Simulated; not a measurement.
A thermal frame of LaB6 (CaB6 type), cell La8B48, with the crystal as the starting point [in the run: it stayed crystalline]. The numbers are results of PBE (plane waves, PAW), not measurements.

- plane-wave cutoff = 420 eV
- k-points = one point, (1/4, 1/4, 1/4)
- spin = not polarised; no spin-orbit coupling

A check of the k-sampling: on the last frame of the same run a denser mesh moved the PBE forces by 0.060 eV/Å rms, the static pressure by 0.04 GPa and the free energy by 3 meV/atom.

```xyz
56
Lattice="8.5380 0.0000 0.0000 0.0000 8.5380 0.0000 0.0000 0.0000 8.5380" Properties=species:S:1:pos:R:3:forces:R:3 pbc="T T T"
B     3.6564    2.1850    1.7833   1.876   2.571   1.882
B     2.4303    1.1808    1.7091  -2.811  -4.661   2.063
B     2.0868    3.4483    1.9304   3.231   4.553  -1.552
B     1.0833    2.2432    1.6914  -0.887   0.603   0.509
B     2.4761    2.5244    3.2276  -1.624  -2.673   0.215
B     2.5950    2.3370    0.5747  -1.963   1.689  -1.461
La    0.0288    0.4004   -0.3047   0.810  -0.259  -0.539
B     3.6537    2.4277    6.0459   0.295  -1.807   0.024
B     2.5260    1.0591    6.0569   0.093  -3.867   2.294
B     2.2886    3.4854    6.1781   0.503   2.641  -1.185
B     1.1951    2.1047    6.2696  -3.829   1.984   0.808
B     2.5240    2.5533    7.4731  -0.396  -2.792   0.216
B     2.1487    2.1822    5.0401   3.325   3.115  -6.174
La    0.0999    0.4707    3.5500   0.392  -0.982   1.204
B     3.3658    6.7202    1.7435   0.177  -1.273   1.842
B     2.3200    5.2813    1.6007  -1.341  -0.838   2.271
B     2.1255    7.9457    1.8043   1.672   0.141  -0.323
B     0.8894    6.8160    1.8014  -1.250  -1.253  -0.400
B     1.8589    6.1737    3.0971   2.019   1.769  -0.292
B     2.2200    6.5367    0.5115   0.398   1.035  -1.129
La    0.2434    5.1340   -0.3199  -0.914  -3.499   0.668
B     3.6586    6.4590    5.7824  -1.214   0.013   2.248
B     2.3887    5.2394    6.1050  -1.337  -1.458   0.315
B     2.4197    7.6816    6.0131   0.076   2.426  -0.131
B     0.9875    6.6242    6.1800   1.328  -0.624  -0.753
B     2.3921    6.4623    7.2794  -0.393   1.098   0.951
B     2.0869    6.3135    4.8259   0.271   1.048  -1.593
La   -0.3350    4.5436    3.9845   2.613   0.170  -2.036
B     7.9257    2.7087    1.8283   1.277  -3.411  -0.946
B     6.9058    1.1988    1.7330  -2.633   0.666  -1.698
B     6.7352    3.7511    1.5784  -2.205   1.004   0.865
B     5.2916    2.4843    1.8448   1.433  -0.926  -1.399
B     6.4372    2.2332    3.0338   1.165   0.442  -1.224
B     6.5342    2.3230    0.2288   0.304   0.340   4.642
La    4.6474   -0.0277   -0.1250  -2.839   2.503  -1.683
B     7.9369    2.5853    5.6797   3.526  -4.575   3.079
B     6.3634    0.7661    6.0487   1.911   1.258  -0.181
B     6.5793    3.3025    5.6254  -1.853   5.271   4.156
B     5.3954    2.0742    5.9085  -2.478   1.922   0.291
B     6.5696    2.0304    7.2211   0.268   1.610  -2.276
B     6.6258    2.0554    4.6554  -0.265  -1.338  -1.265
La    4.3403   -0.0044    3.8669   0.185   0.816   0.328
B     7.6786    6.6980    1.7808   0.498   0.067  -0.921
B     6.4144    5.4261    2.0860   0.122  -0.170  -2.356
B     6.6228    8.0816    1.6753   0.106   0.113   0.032
B     4.9350    6.2397    1.9167   1.541   1.769  -1.203
B     6.5579    7.0295    2.9845  -0.985  -2.079   2.012
B     6.1009    6.8561    0.5163   3.914  -2.748   1.577
La    4.8640    4.3472   -0.5399  -1.354  -0.536   0.676
B     7.7691    6.4506    6.1650   2.751   1.007  -0.718
B     6.7367    5.1939    5.8637  -3.339  -1.007   0.122
B     6.8646    7.8161    6.1190  -2.528  -1.301  -0.898
B     5.3196    6.2244    6.1415  -0.541   1.769  -2.574
B     6.4074    6.5843    7.3530   0.500   0.176   0.537
B     6.6011    6.7699    4.6678  -0.187  -0.539   2.271
La    4.2040    4.5194    4.0574   0.587  -0.971  -1.191
```

Question: At which temperature was this frame sampled?
A) 960 K
B) 4710 K
C) 2770 K
D) 1630 K

Answer: C, 2770 K. The rms force component is 1.89 eV/Å.
